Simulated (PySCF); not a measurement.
Gas-phase reaction: BF3 + BH → BHF2 + BF

Computed with PySCF (xtb for GFN2) and rigid-rotor harmonic-oscillator thermochemistry at 1 bar. Table values come from the NASA 1993 polynomials. † marks an energy on the PBE0/def2-TZVP geometry and frequencies; other levels use their own. CCSD(T) freezes the core. 6-31G* has spherical d functions here. All species are closed-shell singlets. B3LYP is the form with VWN-RPA correlation. CCSD(T) isn't extrapolated to the basis-set limit; its ΔH°(298 K) is -143.2 kJ in def2-SVP and -145.8 kJ in def2-TZVPP. The harmonic model lacks anharmonicity and excited electronic states, which grow with temperature; levels with a mode under 35 cm⁻¹ are left out. The table's entry may be an old estimate for BH, BHF2, BF (not checked at source).

log10 K (1 bar standard state):

```json
[
 {"T (K)": "500", "table": "17.3", "B3LYP/6-31G*": "17.1", "B3LYP/def2-TZVP†": "17.7", "CCSD(T)/def2-TZVPP†": "16.2", "GFN2-xTB": "17.8"},
 {"T (K)": "600", "table": "14.5", "B3LYP/6-31G*": "14.3", "B3LYP/def2-TZVP†": "14.9", "CCSD(T)/def2-TZVPP†": "13.6", "GFN2-xTB": "15.0"},
 {"T (K)": "800", "table": "11.1", "B3LYP/6-31G*": "10.9", "B3LYP/def2-TZVP†": "11.3", "CCSD(T)/def2-TZVPP†": "10.4", "GFN2-xTB": "11.4"},
 {"T (K)": "1800", "table": "5.2", "B3LYP/6-31G*": "5.2", "B3LYP/def2-TZVP†": "5.4", "CCSD(T)/def2-TZVPP†": "4.9", "GFN2-xTB": "5.4"},
 {"T (K)": "2000", "table": "4.8", "B3LYP/6-31G*": "4.7", "B3LYP/def2-TZVP†": "4.9", "CCSD(T)/def2-TZVPP†": "4.5", "GFN2-xTB": "4.9"}
]
```
Ten kJ in ΔG° is worth 1.04 decades in K at 500 K and 0.26 at 2000 K.
